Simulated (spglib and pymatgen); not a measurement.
# LaPO4 in P6₂22

Space group P6₂22 (No. 180); a = 7.2181 Å, b = 7.2181 Å, c = 6.4553 Å, α = 90.00°, β = 90.00°, γ = 120.00°

```tsv
atom	site	symmetry	x	y	z
La	3c	222	0.5000	0.0000	0.0000
P	3d	222	0.5000	0.0000	0.5000
O	12k	1	0.1360	0.6885	0.0213
```

**Question.** List all atoms of the conventional cell.

**Answer.** 18 atoms, in fractional coordinates:

```
atom       x       y       z
----  ------  ------  ------
La    0.0000  0.5000  0.6667
La    0.5000  0.0000  0.0000
La    0.5000  0.5000  0.3333
P     0.0000  0.5000  0.1667
P     0.5000  0.0000  0.5000
P     0.5000  0.5000  0.8333
O     0.1360  0.4475  0.3120
O     0.1360  0.6885  0.0213
O     0.3115  0.4475  0.6880
O     0.3115  0.8640  0.6454
O     0.4475  0.1360  0.3546
O     0.4475  0.3115  0.9787
O     0.5525  0.6885  0.9787
O     0.5525  0.8640  0.3546
O     0.6885  0.1360  0.6454
O     0.6885  0.5525  0.6880
O     0.8640  0.3115  0.0213
O     0.8640  0.5525  0.3120
```

Structure: Materials Project mp-8133, relaxed with DFT. Worked out with spglib and pymatgen to 0.01 Å.
